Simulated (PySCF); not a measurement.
C2H4BF. Atoms are numbered in the order given.

```xyz
8

B     -0.4318    -0.6364     0.0000
H     -1.6417    -0.5931     0.0000
F      0.1356    -1.8385     0.0000
C      0.4387     0.6410     0.0000
C     -0.1343     1.8579     0.0000
H      1.5342     0.5721     0.0000
H      0.4444     2.7883     0.0000
H     -1.2249     1.9673     0.0000
```
Charge 0, spin multiplicity 1.

Coordinates come from a B3LYP-D3(BJ)/def2-SVP optimisation. One conformer was computed; it need not be the lowest.

All values below come from M06-2X/def2-TZVPD (PySCF).

Symmetry labels are those of the subgroup Cs that the program uses (full group Cs).

Computed valence orbital energies around the gap with their symmetry:
| orbital | symmetry | energy (eV) |
|---|---|---|
| HOMO−7 | A' | -17.25 |
| HOMO−6 | A' | -15.44 |
| HOMO−5 | A' | -15.23 |
| HOMO−4 | A" | -14.90 |
| HOMO−3 | A' | -13.14 |
| HOMO−2 | A' | -12.36 |
| HOMO−1 | A' | -10.39 |
| HOMO | A" | -9.71 |
| LUMO | A" | -0.78 |
| LUMO+1 | A' | 0.37 |
| LUMO+2 | A' | 0.85 |
| LUMO+3 | A' | 1.05 |
